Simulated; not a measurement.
Defect: Sr vacancy in SrWO4 (I4_1/a), charge state -2. Method: PBE, PAW (plane waves to 420 eV).

96-site cell at the relaxed PBE lattice, the Γ point alone, smearing 0.01 eV, spin-restricted, no finite-size correction. Energies are static. Spin-orbit coupling is left out. The charge state is imposed; whether it is stable for some Fermi level was not computed. Forms of the defect that were not tried may lie lower.

One image of a converged migration path:

```xyz
95
Lattice="10.9742 0.0000 0.0000 0.0000 10.9742 0.0000 0.0000 0.0000 12.1287" Properties=species:S:1:pos:R:3 pbc="T T T"
Sr    -0.0401     8.2488     3.0441
Sr     5.4678     2.7552     3.0537
Sr     5.5568     8.3042     3.0195
Sr    -0.0172     0.0975     0.0791
Sr     0.0050     5.4237     0.0180
Sr     5.4700     0.0243     0.0229
Sr     5.5363     5.4893    -0.0093
W      2.7369    -0.0555     3.0189
W      2.8683     5.7765     2.7909
W      8.2117     0.0044     3.0482
W      8.2264     5.4779     3.0029
W      2.7940     2.7581    -0.0286
W      2.6960     8.2062     0.0038
W      8.1815     2.7621    -0.0500
W      8.2425     8.2631    -0.0268
O      4.0780     2.0093     0.9949
O      3.9962     7.4411     1.0149
O      9.4109     1.9525     0.9228
O      9.5423     7.5358     0.9644
O      3.3681     1.3064     4.0328
O      3.5668     7.0464     3.8544
O      8.8801     1.2085     4.1469
O      9.0067     6.7368     4.0363
O      1.5651     3.5828     0.9392
O      1.4243     9.0496     0.9440
O      6.9100     3.5178     0.9808
O      6.9475     9.0158     0.9677
O      2.0786     4.6649     3.8931
O      1.9764     9.5849     3.9622
O      7.5110     4.1425     3.9827
O      7.4702     9.6478     4.0167
O      1.5140     0.6775     1.9787
O      1.4988     6.4640     1.8174
O      6.8920     0.7641     2.0751
O      6.9153     6.2868     2.0610
O      4.7506     4.2377     4.9965
O      4.6966     9.7185     5.0858
O     10.3555     4.2038     5.1305
O     10.1090     9.3852     5.2611
O      4.1530     4.8109     1.9653
O      4.0993    10.2233     2.0555
O      9.4548     4.8302     1.9102
O      9.5542    10.2366     2.0921
O      0.5735     0.8007     5.1270
O      0.7383     6.8941     5.1346
O      6.1726     1.3473     5.1339
O      6.2093     6.7888     5.0838
Sr     2.7216     0.0471     9.1084
Sr     2.7519     5.4148     9.0527
Sr     8.1654     0.0037     9.1231
Sr     8.2223     5.4709     9.1009
Sr     1.7414     2.8039     5.2329
Sr     2.7649     8.2262     6.0501
Sr     8.2413     2.7324     6.0264
Sr     8.1185     8.1572     6.0822
W     -0.0504     2.7313     9.0998
W      0.0241     8.2504     9.1022
W      5.5096     2.7342     9.1541
W      5.4589     8.2078     9.1392
W     -0.1631    -0.2973     6.2874
W     -0.0176     5.5824     6.1022
W      5.4613     0.0156     6.1112
W      5.4691     5.4656     6.0577
O      1.2765     4.7774     7.0492
O      1.2307    10.0266     7.2541
O      6.7963     4.7252     7.0296
O      6.7716    10.1894     7.0612
O      0.7558     4.0313    10.0533
O      0.7689     9.5204    10.1287
O      6.3096     4.0324    10.1297
O      6.2148     9.5146    10.1196
O      4.2033     0.6781     7.1753
O      4.1497     6.2277     7.0240
O      9.5547     0.6832     7.1409
O      9.6021     6.2584     7.0868
O      4.6985     1.4390    10.1235
O      4.7242     6.8909    10.1131
O     10.1749     1.4459    10.1125
O     10.1895     6.9904    10.0926
O      4.2733     3.5320     8.1658
O      4.1563     8.9333     8.1466
O      9.6291     3.4884     8.1076
O      9.7045     9.0268     8.0953
O      1.9730     1.4608    11.1416
O      1.9624     6.9388    11.0910
O      7.3898     1.4639    11.0945
O      7.4856     6.9544    11.1216
O      1.1820     1.9565     8.0591
O      1.2859     7.4021     8.1420
O      6.7792     1.9790     8.1245
O      6.7534     7.4550     8.1440
O      3.5644     4.0347    11.0819
O      3.5082     9.4717    11.1479
O      9.0057     4.0469    11.1030
O      8.9802     9.5761    11.1238
```
Cell charge -2.

Problem. Which atoms (counted from 1) feel the largest forces?

Solution. 
| atom | element | Fx | Fy | Fz (eV/Å) |
|---|---|---|---|---|
| 52 | Sr | 0.43 | 0.08 | 0.81 |
| 28 | O | -0.08 | -0.16 | -0.04 |
| 44 | O | -0.02 | 0.12 | -0.07 |
| 88 | O | 0.02 | 0.04 | -0.08 |
| 65 | O | -0.01 | 0.06 | -0.07 |
